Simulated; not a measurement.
Cost against accuracy: basis.ecutwfc for Ti2Pd (Fd-3m, 6 atoms in the cell)

```
CELL_PARAMETERS angstrom
      0.00000     3.83022     3.83022
      3.83022     0.00000     3.83022
      3.83022     3.83022     0.00000
ATOMIC_POSITIONS crystal
  Ti 0.12500 0.12500 0.12500
  Ti 0.62500 0.12500 0.12500
  Ti 0.12500 0.62500 0.12500
  Ti 0.12500 0.12500 0.62500
  Pd 0.75000 0.75000 0.75000
  Pd 0.50000 0.50000 0.50000
```

Method of the run: PBE (plane waves, PAW).

Base settings: basis.ecutwfc = 420 eV; kpoints.mp_grid.grid = 10 10 10; hamiltonian.xc = pbe; hamiltonian.pseudopotentials = {kind: paw} (the program's default PAW files); scf.occupations.method = cold; scf.occupations.width = 0.2 eV.

Misses are taken against the tightest run, 840 eV, which need not be fully converged itself. The energy is the free energy per atom.

The count of work is k-points × plane waves × bands × iterations; it is no time, and leaves out set-up, grids and terms that scale otherwise. 

The program's pressure holds its estimate of the finite-basis (Pulay) stress, which hides part of the cutoff error; the uncorrected pressure shows it.

The starting cell was generated: these elements placed on a structure prototype, without a prior relaxation; it need not be a known phase or ordering of this composition. Its lattice was rescaled by a random factor within 2.5 % of one. Spin polarisation is off. In the base run, with a pressure of about -13 GPa the cell is away from its equilibrium volume at this level. The program's pressure includes its estimate of the finite-basis (Pulay) stress.

The runs (basis.ecutwfc): 170 eV | 210 eV | 250 eV | 295 eV | 335 eV | 380 eV | 420 eV | 485 eV | 545 eV | 630 eV | 735 eV | 840 eV.

Question: Which is the coarsest setting among those run that, with all tighter ones, holds the energy within 10 meV/atom of the reference, and what does it save?

Answer: 380 eV, off by 2.6 meV/atom; it needs 0.31 of the reference's count of work.

Question: Which is the coarsest setting among those run that, with all tighter ones, holds the energy within 0.5 meV/atom of the reference, and what does it save?

Answer: 545 eV, off by 0.32 meV/atom; its saving against the reference is no more than about a factor of 2 in the count of work.

Question: What does the step from 210 eV to 485 eV buy?

Answer: It takes the miss in the energy from 5400 to 0.72 meV/atom, for 3.2 times the count of work.

```csv
basis.ecutwfc,energy less reference (meV/atom),pressure less reference (GPa),uncorrected pressure less reference (GPa),count of work / reference
170 eV,19590.18,16.63,-582.05,0.11
210 eV,5358.15,0.19,-216.83,0.14
250 eV,1284.37,-1.11,-70.09,0.16
295 eV,187.79,0.44,-14.60,0.21
335 eV,24.46,-0.03,-2.61,0.24
380 eV,2.59,0.02,-0.13,0.31
420 eV,1.77,0.02,-0.01,0.34
485 eV,0.72,0.01,-0.03,0.44
545 eV,0.32,0.00,0.00,0.53
630 eV,0.19,0.00,0.00,0.65
735 eV,0.06,0.00,0.00,0.81
840 eV,0.00,0.00,0.00,1.0
```

Keys are those of the program.
